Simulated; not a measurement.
A user runs the unnamed code on Cs2InBiCl6 (P1, 10 atoms in the cell) and asks whether the run is sound. The aim is a self-consistent single point with DFT, PBEsol, plane waves, default PAW files made with PBE.

Cell that was meant: a = 7.4999 Å, b = 7.4999 Å, c = 7.4999 Å, α = 60.00°, β = 60.00°, γ = 60.00°.

Part of the input:

Input for the unnamed code:
```yaml
    - { symbol: Cl, position_ang: [5.392653, 7.952628, 5.252340] }
    - { symbol: Cl, position_ang: [5.403329, 5.282059, 2.650284] }
    - { symbol: Cl, position_ang: [5.240195, 5.384598, 8.057977] }
basis:
  ecutwfc: 170.0
kpoints:
  mp_grid: { grid: [3, 3, 3] }
hamiltonian:
```

Output (repeated stretches shortened):

```
   [... lines left out ...]
PAW frozen core: Cl, regenerated for the run's functional, and the local potential with it
Initial density: superposition of atomic densities (neutral atoms: chi_scale 0, normalization atom), corrected by the library's trained network
Initial wavefunctions: pseudopotential atomic-orbital guess
Eigensolver: davidson
Functional: x = pbesol(κ = 0.804, μ = 0.12345679012345678), c = pbesol(β = 0.046)
SCF iter   1: F=—  HF=-35261.239839 eV  |F-HF|=—  |Δ(HF+E_count)|=         —  Δρ=7.99e-2  dr2=1.02e1  ethr=1.77e-3  ⟨swp⟩=9.0  Hψ=3751  notcnv=0  defer=3
all-band conjugate gradients solve this SCF's bands
preconditioner: auto → Resta (q_TF=auto, 2.226 Å⁻¹)
SCF iter   2: F=—  HF=-35256.352070 eV  |F-HF|=—  |Δ(HF+E_count)|=    4.89e0  Δρ=3.16e-2  dr2=1.33e0  ethr=1.77e-3  ⟨swp⟩=3.0  Hψ=1637  notcnv=0  defer=41
   [... lines left out ...]
SCF iter   7: F=—  HF=-35255.697683 eV  |F-HF|=—  |Δ(HF+E_count)|=   2.22e-4  Δρ=2.75e-5  dr2=2.28e-6  ethr=3.37e-8  ⟨swp⟩=2.0  Hψ=1115  notcnv=0  defer=41
SCF iter   8: F=—  HF=-35255.697684 eV  |F-HF|=—  |Δ(HF+E_count)|=   6.06e-7  Δρ=7.08e-6  dr2=1.38e-7  ethr=2.59e-9  ⟨swp⟩=2.0  Hψ=1219  notcnv=0  defer=41
SCF iter   9: F=-35255.697684 eV  HF=-35255.697684 eV  |F-HF|=8.00e-9  |Δ(HF+E_count)|=   1.72e-9  Δρ=1.90e-6  dr2=1.03e-8  ethr=1.14e-10  ⟨swp⟩=12.8  Hψ=3105  notcnv=0
SCF 1 converged in 9 iterations: F = -35255.697684 eV  dr2 = 1.03e-8
Free energy (F): -35255.697684 eV
Internal energy: -35255.697573 eV  (E = F + TS)
E sigma→0 (E₀):  -35255.697629 eV
Entropy (-TS):   -0.000111 eV (-0.011 meV/atom)
Fermi energy:    7.210135 eV
--- Forces (eV/Å), atoms counted from 1 ---
  atom   1  Cs     0.00753308     0.00247855    -0.01160602
  atom   2  Cs    -0.04718931    -0.11636448     0.03666206
  atom   3  In    -0.52075411    -0.07298346    -0.30977554
  atom   4  Bi    -0.88565568     1.34047406     1.74534270
  atom   5  Cl     0.24664065    -0.03251854    -0.12596078
  atom   6  Cl     1.18039121    -0.01021444     0.00516531
  atom   7  Cl    -0.01169075    -0.68920693     0.01324208
   [... lines left out ...]
  atom  10  Cl     0.05793680     0.02265679    -0.96494010
--- Stress (GPa, compression-positive) ---
        3.305830      -0.025845      -0.020002
       -0.025845       2.747028      -0.025961
       -0.020002      -0.025961       3.104966
  P = ⅓ Tr σ = 3.0526 GPa (30.526 kbar)
  The stress holds the Pulay correction. Without it, at fixed plane waves, as pw.x and ABINIT print it: P = -138.8845 GPa
```

Q: Is this run sound? If not, what is wrong?

A: The run is not sound. The fault is a basis or grid far too coarse for these potentials. The error of an incomplete plane-wave basis or grid does not cancel at such settings. To fix it, restore the cutoff that the potentials need and check convergence. The run converged in 9 iterations without an error; against the sound input the free energy goes up by 6.11 eV/atom, the pressure goes from 5.12 to 3.05 GPa, the largest force goes from 2.136 to 2.372 eV/Å and the gap on the mesh goes from 0.345 to 0.621 eV. At a fixed set of plane waves, without the program's Pulay estimate, the pressure is -138.88 GPa against 5.11 GPa.

An input that runs soundly differs in these lines (not the only fix; some lines may just follow from the change or write a value another way):
```diff
-basis:
-  ecutwfc: 170.0
```

With that input, the run converged in 7 iterations: free energy E − TS (on the zero of these files) -35316.8178 eV; gap on the k-point mesh 0.34 eV; pressure 5.12 GPa; largest force (vector length) 2.136 eV/Å (DFT, PBEsol, plane waves, default PAW files made with PBE).

On the sound input: the starting cell was generated: these elements placed on a structure prototype, without a prior relaxation; it need not be a known phase or ordering of this composition. Its atoms were displaced at random. Spin-orbit coupling is off. With a pressure of about 5 GPa the cell is away from its equilibrium volume at this level. Forces in this geometry exceed 1 eV/Å. The unnamed code's pressure includes its estimate of the finite-basis (Pulay) stress.
